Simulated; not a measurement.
**ZnSe: a form to analyse**

This cell was written in a non-standard basis with a shifted origin.

```
ZnSe
1.0
   -5.71413     1.94990     6.21903
   -2.41705    -3.89979     6.21903
    5.71413     1.94990    -6.21903
Se Zn
2 2
Direct
  0.84103   0.88579   0.77675
  0.98401   0.38579   0.91972
  0.91252   0.63579   0.34823
  0.91252   0.13579   0.34823
```

Problem. What is the symmetry of this crystal? Give space group, standard cell and sites.

Solution. Monoclinic, point group 2/m, Pearson symbol mS8; the primitive cell holds 4 atoms. Sites, in one of the equivalent choices of origin:

Space group C2/c (No. 15); a = 6.594 Å, b = 3.900 Å, c = 6.672 Å, α = 90.00°, β = 111.24°, γ = 90.00°

```csv
atom,site,symmetry,x,y,z
Zn,4d,-1,0.2500,0.2500,0.5000
Se,4e,2,0.0000,0.6785,0.2500
```

Cell and atoms are relaxed ones (PBE, not spin-polarised, no dispersion term). This is a model phase: the elements were set into a structure type, and it need not exist. Worked out with spglib and pymatgen to 0.01 Å.
